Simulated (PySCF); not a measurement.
Gas-phase reaction: 2 HBNH + NH3 = 2 BH2 + 3 NH

Energies from PySCF (xtb for GFN2), thermal terms from the rigid-rotor harmonic-oscillator model, ideal gas at 1 bar. S°(298 K) at PBE0/def2-TZVP differs from the NASA 1993 table for BH2 (+14 J/mol/K); whether the harmonic model or the table's entry is off was not settled. † marks an energy on the PBE0/def2-TZVP geometry and frequencies; other levels use their own. CCSD(T) freezes the core. 6-31G* has spherical d functions here. Open shells (unrestricted): BH2 (multiplicity 2), NH (multiplicity 3); the rest are closed-shell singlets. GFN2 has no spin-polarisation term. HBNH: computed as isolated molecules; such fragments, hydroxides, amides, oligomers or adducts are transient or little studied in the gas. CCSD(T) isn't extrapolated to the basis-set limit; its ΔH°(298 K) is 1570.6 kJ in def2-SVP and 1602.0 kJ in def2-TZVPP. The harmonic model lacks anharmonicity and excited electronic states, which grow with temperature; levels with a mode under 35 cm⁻¹ are left out.

ΔH° and ΔS° at 298 K: CCSD(T)/def2-SVP† 1571 kJ, 319 J/K; GFN2-xTB 2308 kJ, 314 J/K; HF/6-31G* 946 kJ, 325 J/K; M06-2X/def2-TZVP† 1649 kJ, 319 J/K.

Problem. With the heat capacities included, give log10 K (1 bar) at 500, 600, 800, 1400, 2500 K from CCSD(T)/def2-SVP†, GFN2-xTB, HF/6-31G*, M06-2X/def2-TZVP†.

Solution. 
```tsv
T (K)	CCSD(T)/def2-SVP†	GFN2-xTB	HF/6-31G*	M06-2X/def2-TZVP†
500	-147.3	-224.6	-81.7	-155.5
600	-119.9	-184.3	-65.1	-126.7
800	-85.6	-134.0	-44.4	-90.7
1400	-41.5	-69.3	-17.8	-44.5
2500	-15.9	-31.6	-2.3	-17.5
```
